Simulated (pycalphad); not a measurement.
CALPHAD calculation (pycalphad, COST 507 light-alloy database (1999)), 1 atm. The database dates from 1999; later assessments differ in places, in temperatures and in the compounds included.

# Zn-1.837Sn (wt.%): equilibrium cooling sequence

```json
[
 {"T (°C)": "414.4", "phases above": "LIQUID", "phases below": "HCP_ZN + LIQUID"},
 {"T (°C)": "198.6", "phases above": "HCP_ZN + LIQUID", "phases below": "BCT_A5 + HCP_ZN"}
]
```

Changes were sought between steps of 25 K, so a narrower field can be missed.

HCP_ZN is hcp (Zn); BCT_A5 is bct (Sn).
